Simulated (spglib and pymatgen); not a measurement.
The cell below is in an arbitrary setting: basis, origin, orientation and order of atoms are not standard.

```
Er2Re2Si2C
1.0
    5.44862    -1.98892     0.00000
    9.63283    -1.98892    -5.46718
   10.89724     0.00000     0.00000
C Er Re Si
1 2 2 2
Direct
  0.51333   0.08035   0.11104
  0.81213   0.78155   0.68302
  0.21453   0.37915   0.53906
  0.60725   0.98643   0.31870
  0.41941   0.17427   0.90338
  0.83420   0.75948   0.96976
  0.19246   0.40122   0.25232
```

### Question
What is the symmetry of this crystal? Give space group, standard cell and sites.

### Answer
Monoclinic, point group 2/m, Pearson symbol mS14; the primitive cell holds 7 atoms. Sites, in one of the equivalent choices of origin:

Space group C2/m (No. 12); a = 10.8972 Å, b = 3.9779 Å, c = 6.8846 Å, α = γ = 90.00°, β = 127.43°

```json
[
 {"atom": "Er", "site": "4i", "symmetry": "m", "x": "0.0720", "y": "0.5000", "z": "0.2988"},
 {"atom": "Si", "site": "4i", "symmetry": "m", "x": "0.1413", "y": "0.0000", "z": "0.6791"},
 {"atom": "Re", "site": "4i", "symmetry": "m", "x": "0.2077", "y": "0.0000", "z": "0.0939"},
 {"atom": "C", "site": "2a", "symmetry": "2/m", "x": "0.0000", "y": "0.0000", "z": "0.0000"}
]
```

Coordinates from mp-1025362 of the Materials Project (computed, not measured). Worked out with spglib and pymatgen to 0.01 Å.
